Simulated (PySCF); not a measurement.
Gas-phase reaction: 4 B(CH₃)₃ ⇌ 2 B₂H₆ + 3 C₄H₈ (isobutene)

Energies from PySCF, thermal terms from the rigid-rotor harmonic-oscillator model, ideal gas at 1 bar. † marks an energy on the PBE0/def2-TZVP geometry and frequencies. MP2 freezes the core. All species are closed-shell singlets. B3LYP is the form with VWN-RPA correlation. MP2 isn't extrapolated to the basis-set limit.

MP2/def2-TZVPP† gives ΔH°(298 K) = 497 kJ.

Task: What do B3LYP/def2-TZVP†, PBE0/def2-QZVP†, M06-2X/def2-TZVP† give?

Result: B3LYP/def2-TZVP†: 489 kJ; PBE0/def2-QZVP†: 510 kJ; M06-2X/def2-TZVP†: 495 kJ. For scale, ΔH°(298 K) is 497 kJ at this level, 517 kJ at ωB97M-V/def2-TZVP†, and runs from 460 to 563 kJ over the 18 levels computed.
